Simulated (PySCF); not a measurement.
Gas-phase reaction: AlOH + 2 C₂H₅OH ⇌ AlCH₃ + 2 CH₃OH + HCHO (formaldehyde)

Energies from PySCF, thermal terms from the rigid-rotor harmonic-oscillator model, ideal gas at 1 bar. † marks an energy on the PBE0/def2-TZVP geometry and frequencies; other levels use their own. MP2 freezes the core. All species are closed-shell singlets. AlCH₃: computed as isolated molecules; such fragments, hydroxides, amides, oligomers or adducts are transient or little studied in the gas. MP2 isn't extrapolated to the basis-set limit.

PBE0/def2-TZVP gives ΔH°(298 K) = 313 kJ.

Q: What do MP2/def2-TZVPP†, ωB97X-V/def2-TZVP†, PBE0/def2-SVP† give?

A: MP2/def2-TZVPP†: 323 kJ; ωB97X-V/def2-TZVP†: 314 kJ; PBE0/def2-SVP†: 318 kJ. For scale, ΔH°(298 K) is 313 kJ at this level, 315 kJ at ωB97M-V/def2-TZVP†, and runs from 271 to 449 kJ over the 18 levels computed († marks an energy on the PBE0/def2-TZVP geometry).
